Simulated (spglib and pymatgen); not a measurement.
An unreduced description of a crystal follows.

```cif
data_Er2K2O16W4
_chemical_formula_sum 'Er2 K2 O16 W4'
_space_group_name_H-M_alt 'P 1'
_space_group_IT_number 1
_cell_length_a 10.55297
_cell_length_b 7.60231
_cell_length_c 12.91841
_cell_angle_alpha 33.180
_cell_angle_beta 144.775
_cell_angle_gamma 133.953
loop_
_space_group_symop_operation_xyz
  'x, y, z'
loop_
_atom_site_label
_atom_site_type_symbol
_atom_site_fract_x
_atom_site_fract_y
_atom_site_fract_z
_atom_site_occupancy
Er1 Er 0.39300 0.67857 0.59156 1
Er2 Er 0.34152 0.67857 0.09156 1
K1 K 0.82500 0.67857 0.59156 1
K2 K 0.90952 0.67857 0.09156 1
O1 O 0.40299 0.94195 0.15251 1
O2 O 0.01771 0.41519 0.03061 1
O3 O 0.62212 0.25875 0.96100 1
O4 O 0.30899 0.71291 0.87750 1
O5 O 0.68891 0.29971 0.28578 1
O6 O 0.33153 0.41519 0.53061 1
O7 O 0.11240 0.09839 0.72212 1
O8 O 0.70277 0.64423 0.30562 1
O9 O 0.03175 0.71291 0.37750 1
O10 O 0.67933 0.05743 0.89734 1
O11 O 0.04561 0.05743 0.39734 1
O12 O 0.05519 0.29971 0.78578 1
O13 O 0.43146 0.25875 0.46100 1
O14 O 0.71681 0.94195 0.65251 1
O15 O 0.30306 0.09839 0.22212 1
O16 O 0.42553 0.64423 0.80562 1
W1 W 0.35110 0.07231 0.62428 1
W2 W 0.84260 0.07231 0.12428 1
W3 W 0.38342 0.28483 0.05884 1
W4 W 0.89192 0.28483 0.55884 1
```

### Question
Reduce this cell to its standard setting and name the space group.

### Answer
Monoclinic, point group 2/m, Pearson symbol mS48; the primitive cell holds 24 atoms. Sites, in one of the equivalent choices of origin:

Space group C2/c (No. 15); a = 10.946 Å, b = 10.553 Å, c = 7.451 Å, α = γ = 90.00°, β = 130.56°

| atom | site | symmetry | x | y | z |
|---|---|---|---|---|---|
| K | 4e | 2 | 0.0000 | 0.2077 | 0.7500 |
| Er | 4e | 2 | 0.0000 | 0.2243 | 0.2500 |
| W | 8f | 1 | 0.1969 | 0.4958 | 0.2173 |
| O | 8f | 1 | 0.3106 | 0.0669 | 0.0558 |
| O | 8f | 1 | 0.2099 | 0.1547 | 0.6194 |
| O | 8f | 1 | 0.1317 | 0.0931 | 0.1891 |
| O | 8f | 1 | 0.0172 | 0.3886 | 0.4641 |

The structure is the DFT-relaxed one (GGA, GGA+U or r2SCAN) of Materials Project entry mp-558010. Worked out with spglib and pymatgen to 0.01 Å.
